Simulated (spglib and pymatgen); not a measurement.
The cell below is in an arbitrary setting: basis, origin, orientation and order of atoms are not standard.

```
CELL_PARAMETERS angstrom
      4.15389     7.19476    -6.04287
     -4.15389     7.19476     6.04287
      0.00000     0.00000     6.04287
ATOMIC_POSITIONS crystal
  Pt 0.87571 0.82004 0.42593
  Pt 0.27011 0.42564 0.71473
  Pt 0.66451 0.82004 0.71473
  Pt 0.66451 0.42564 0.60913
  Pt 0.87571 0.21444 0.53153
  Pt 0.27011 0.21444 0.42593
  Tm 0.02232 0.06783 0.32475
  Tm 0.51790 0.57225 0.81591
  Tm 0.02232 0.82004 0.07254
  Tm 0.27011 0.06783 0.07254
  Tm 0.60345 0.15337 0.57033
  Tm 0.93678 0.48670 0.57033
  Tm 0.51790 0.82004 0.06812
  Tm 0.60345 0.15337 0.07033
  Tm 0.93678 0.48670 0.07033
  Tm 0.27011 0.57225 0.06812
```

Problem. Reduce this cell to its standard setting and name the space group.

Solution. Hexagonal, point group 6/mmm, Pearson symbol hP16; the primitive cell holds 16 atoms. Sites, in one of the equivalent choices of origin:

Space group P6₃/mcm (No. 193); a = b = 8.308 Å, c = 6.043 Å, α = β = 90.00°, γ = 120.00°

```csv
atom,site,symmetry,x,y,z
Tm,4d,3.2,0.3333,0.6667,0.0000
Tm,6g,m2m,0.2478,0.2478,0.2500
Pt,6g,m2m,0.6056,0.6056,0.2500
```

Coordinates from mp-1105869 of the Materials Project (computed, not measured). Analysis: spglib and pymatgen, 0.01 Å.
